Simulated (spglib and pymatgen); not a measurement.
ZrCoNi: a form to analyse

```yaml
crystal:
  lattice:
    - [-2.43000, 2.46821, 3.46833]
    - [2.43000, -2.46821, 3.46833]
    - [2.43000, 2.46821, -3.46833]
  atoms:
    - { symbol: Zr, position: [0.12285, 0.87285, 0.25000] }
    - { symbol: Zr, position: [0.87715, 0.12715, 0.75000] }
    - { symbol: Co, position: [0.00000, 0.50000, 0.50000] }
    - { symbol: Co, position: [0.50000, 0.50000, 0.00000] }
    - { symbol: Ni, position: [0.50000, 0.00000, 0.00000] }
    - { symbol: Ni, position: [0.50000, 0.50000, 0.50000] }
```

Q: Compute the reciprocal basis b1, b2, b3 (a_i·b_j = 2π δ_ij).

A: rows in 1/Å:
```
0.0000  1.2728  0.9058
1.2928  0.0000  0.9058
1.2928  1.2728  0.0000
```

Zone volume 2.981 Å⁻³.

Q: How many irreducible k-points remain of a Γ-centred 10×10×10 mesh, with time reversal?

A: 171 of 1000.

Coordinates from mp-1215275 of the Materials Project (computed, not measured). Worked out with spglib and pymatgen to 0.01 Å.
